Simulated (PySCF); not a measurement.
Gas-phase reaction: InH3 + 3 HBr = InBr3 + 6 H

Method: PySCF energies (xtb for GFN2) plus ideal-gas RRHO corrections (1 bar). † marks an energy on the PBE0/def2-TZVP geometry and frequencies; other levels use their own. MP2 freezes the core. Open shells (unrestricted): H (multiplicity 2); the rest are closed-shell singlets. GFN2 has no spin-polarisation term. In: scalar-relativistic def2 core potential, no spin-orbit coupling. Br: all electrons, no relativistic terms. InH3: computed as isolated molecules; such fragments, hydroxides, amides, oligomers or adducts are transient or little studied in the gas. MP2 isn't extrapolated to the basis-set limit; its ΔH°(298 K) is 811.1 kJ in def2-SVP and 865.5 kJ in def2-TZVPP. The harmonic model lacks anharmonicity and excited electronic states, which grow with temperature; levels with a mode under 35 cm⁻¹ are left out. Soft modes under 120 cm⁻¹ make the harmonic entropy rough for InBr3.

```csv
level,"ΔE electronic, kJ","ΔH°(298 K), kJ","ΔS°(298 K), J/K","ΔG°(1000 K), kJ"
BLYP/def2-TZVP†,1038,972,238,702
GFN2-xTB,1198,1143,247,865
M06-2X/def2-TZVP†,951,885,238,615
MP2/def2-SVP†,877,811,238,541
MP2/def2-TZVPP†,931,865,238,595
PBE/def2-SVP,972,909,240,638
PBE0/def2-QZVP†,978,912,238,642
PBE0/def2-SVP†,972,906,238,636
```
ΔH° is lowest at MP2/def2-SVP† and highest at GFN2-xTB. No reference value is set beside these.
